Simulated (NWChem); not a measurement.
Isomers of C₄H₆S, each optimised at B3LYP/6-31G* with NWChem, gas phase unless a solvent is named. Flexible species stand in one conformer each, which need not be the lowest. Pople sets run with spherical d functions.

A: S(CC#C)C
B: C1=CSCC1
C: C#CCCS
D: C(=C=C)SC

Question: Rank them by orbital gap (eV), B3LYP/6-31G*, lowest first.

Answer: D (5.64), B (5.90), A (6.51), C (7.07)
